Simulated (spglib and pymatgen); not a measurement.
Sr₂ZnWO₆: a form to analyse

```yaml
crystal:
  lattice:
    - [0.00000, 4.03552, 4.03552]
    - [4.03552, 0.00000, 4.03552]
    - [4.03552, 4.03552, 0.00000]
  atoms:
    - { symbol: Sr, position: [0.75000, 0.75000, 0.75000] }
    - { symbol: Sr, position: [0.25000, 0.25000, 0.25000] }
    - { symbol: Zn, position: [0.50000, 0.50000, 0.50000] }
    - { symbol: W, position: [0.00000, 0.00000, 0.00000] }
    - { symbol: O, position: [0.75897, 0.75897, 0.24103] }
    - { symbol: O, position: [0.24103, 0.24103, 0.75897] }
    - { symbol: O, position: [0.24103, 0.75897, 0.75897] }
    - { symbol: O, position: [0.75897, 0.24103, 0.24103] }
    - { symbol: O, position: [0.75897, 0.24103, 0.75897] }
    - { symbol: O, position: [0.24103, 0.75897, 0.24103] }
```

Task: Convert this structure to an XYZ file.

Result: 
```xyz
10
Lattice="0.0000 4.0355 4.0355 4.0355 0.0000 4.0355 4.0355 4.0355 0.0000" Properties=species:S:1:pos:R:3 pbc="T T T"
Sr     6.0533     6.0533     6.0533
Sr     2.0178     2.0178     2.0178
Zn     4.0355     4.0355     4.0355
W      0.0000     0.0000     0.0000
O      4.0355     4.0355     6.1257
O      4.0355     4.0355     1.9454
O      6.1257     4.0355     4.0355
O      1.9454     4.0355     4.0355
O      4.0355     6.1257     4.0355
O      4.0355     1.9454     4.0355
```

Structure: Materials Project mp-19282, relaxed with DFT. (spglib and pymatgen; tolerance 0.01 Å.)
